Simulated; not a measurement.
## MgSe in P-6m2

Space group P-6m2 (No. 187); a = b = 3.779 Å, c = 3.467 Å, α = β = 90.00°, γ = 120.00°

```
atom  site  symmetry       x       y       z
----  ----  --------  ------  ------  ------
Mg      1a      -6m2  0.0000  0.0000  0.0000
Se      1f      -6m2  0.6667  0.3333  0.5000
```

In a 2×2×2 supercell of the conventional cell, repeated periodically, the Mg atom at (0.0000, 0.0000, 0.0000) of the first cell is replaced by Sc; no atom relaxes.

### Question
Give the symmetry of the changed crystal and its independent sites.

### Answer
Hexagonal, point group -6m2 (order 12, from 12), Pearson symbol hP16. Sites in one of the equivalent settings:

Space group P-6m2 (No. 187); a = b = 7.5572 Å, c = 6.9348 Å, α = β = 90.00°, γ = 120.00°

```
atom  site  symmetry       x       y       z
----  ----  --------  ------  ------  ------
Sc      1a      -6m2  0.0000  0.0000  0.0000
Mg      1b      -6m2  0.0000  0.0000  0.5000
Mg      3j       mm2  0.0000  0.5000  0.0000
Mg      3k       mm2  0.5000  0.5000  0.5000
Se      6n       .m.  0.3333  0.1667  0.2500
Se      2h       3m.  0.3333  0.6667  0.2500
```

The structure was relaxed: r2SCAN, not spin-polarised, no dispersion term. These elements were put into this structure type; it need not be a real phase. By spglib and pymatgen, symprec 0.01 Å.
